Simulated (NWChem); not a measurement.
|  | SMILES | formula | geometry optimised at |
|---|---|---|---|
| A | [SiH2](CC=O)C | C3H8OSi | PBE-D3(BJ)/def2-SVP |
| B | [GeH3][Cd][NH2] | CdGeNH5 | PBE0/def2-SVP |
| C | ClBI | BHICl | PBE-D3(BJ)/def2-SVP |
| D | [O]([GaH][OH])C | CH5GaO2 | PBE0/def2-SVP |

Problem. Rank by static isotropic polarisability, lowest first, as NWChem gives it at B3LYP/def2-SVPD; def2 core potentials past Kr. Flexible species stand in one conformer each, which need not be the lowest.

Solution. D (50.0 bohr³), C (65.0 bohr³), A (69.1 bohr³), B (81.3 bohr³)
